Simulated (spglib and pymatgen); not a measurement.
Simulated powder pattern, Cu Kα1, λ = 1.54056 Å (kinematic, ideal powder, no thermal factors, no anomalous dispersion; the 14 strongest lines at most, above 1 %, up to 2θ = 90°):

```json
[
 {"2θ (°)": "18.26", "I/Imax (%)": "100"},
 {"2θ (°)": "22.61", "I/Imax (%)": "32"},
 {"2θ (°)": "28.89", "I/Imax (%)": "16"},
 {"2θ (°)": "29.22", "I/Imax (%)": "32"},
 {"2θ (°)": "37.00", "I/Imax (%)": "7.3"},
 {"2θ (°)": "37.26", "I/Imax (%)": "12"},
 {"2θ (°)": "39.70", "I/Imax (%)": "6.5"},
 {"2θ (°)": "43.80", "I/Imax (%)": "34"},
 {"2θ (°)": "45.52", "I/Imax (%)": "12"},
 {"2θ (°)": "50.05", "I/Imax (%)": "13"},
 {"2θ (°)": "56.84", "I/Imax (%)": "12"},
 {"2θ (°)": "60.77", "I/Imax (%)": "6.9"},
 {"2θ (°)": "62.49", "I/Imax (%)": "8.8"},
 {"2θ (°)": "64.83", "I/Imax (%)": "9.3"}
]
```

Task: Which structure gives this pattern?
A) Li6TeO6, R-3, hexagonal axes (No. 148), a = b = 7.8576 Å, c = 6.9297 Å, α = β = 90.00°, γ = 120.00°
B) TeSeO4, Ima2 (No. 46), a = 6.7424 Å, b = 12.5179 Å, c = 4.4176 Å, α = β = γ = 90.00°
C) KTeO4, C2/c (No. 15), a = 8.2272 Å, b = 11.5361 Å, c = 5.1759 Å, α = γ = 90.00°, β = 126.80°
D) Ho2TeO2, I4/mmm (No. 139), a = b = 3.8938 Å, c = 12.3762 Å, α = β = γ = 90.00°

Result: A, Li6TeO6, R-3, hexagonal axes (No. 148), a = b = 7.8576 Å, c = 6.9297 Å, α = β = 90.00°, γ = 120.00°

Other candidates: Ho2TeO2, DFT-relaxed, Materials Project mp-1178173; TeSeO4, DFT-relaxed, Materials Project mp-1539101; KTeO4, DFT-relaxed, Materials Project mp-729962.

Coordinates from mp-7941 of the Materials Project (computed, not measured). By spglib and pymatgen, symprec 0.01 Å.
